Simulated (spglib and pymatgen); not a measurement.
**Cu(NO₃)₂ in Pmn2₁**

```cif
data_Cu4N8O24
_chemical_formula_sum 'Cu4 N8 O24'
_space_group_name_H-M_alt 'Pmn21'
_space_group_IT_number 31
_space_group_name_Hall 'P 2ac -2'
_cell_length_a 11.11669
_cell_length_b 5.02545
_cell_length_c 8.31667
_cell_angle_alpha 90.000
_cell_angle_beta 90.000
_cell_angle_gamma 90.000
loop_
_space_group_symop_operation_xyz
  'x, y, z'
  '-x+1/2, -y, z+1/2'
  '-x, y, z'
  'x+1/2, -y, z+1/2'
loop_
_atom_site_label
_atom_site_type_symbol
_atom_site_symmetry_multiplicity
_atom_site_Wyckoff_symbol
_atom_site_fract_x
_atom_site_fract_y
_atom_site_fract_z
_atom_site_occupancy
Cu1 Cu 4 b 0.24889 0.23150 0.74591 1
N1 N 2 a 0.00000 0.23214 0.78923 1
N2 N 4 b 0.20946 0.22748 0.41453 1
N3 N 2 a 0.00000 0.77332 0.21590 1
O1 O 4 b 0.09656 0.84596 0.14419 1
O2 O 4 b 0.28464 0.02220 0.94151 1
O3 O 4 b 0.09674 0.33618 0.84384 1
O4 O 2 a 0.00000 0.64905 0.34204 1
O5 O 4 b 0.30016 0.61749 0.03387 1
O6 O 2 a 0.00000 0.04784 0.69289 1
O7 O 4 b 0.21317 0.31602 0.27595 1
```

Problem. How many optical modes are there at Γ, of which symmetry, and which show in IR and Raman spectra?

Solution. Point group mm2, 36 atoms in the primitive cell, 108 modes. Γ = 29A1 + 25A2 + 25B1 + 29B2. Acoustic: A1 + B1 + B2. IR active: 28A1 + 24B1 + 28B2. Raman active: 28A1 + 25A2 + 24B1 + 28B2. Silent: none. (Labels as in phonopy's character tables, standard setting.)

Structure: Materials Project mp-640926, relaxed with DFT. (spglib and pymatgen; tolerance 0.01 Å.)
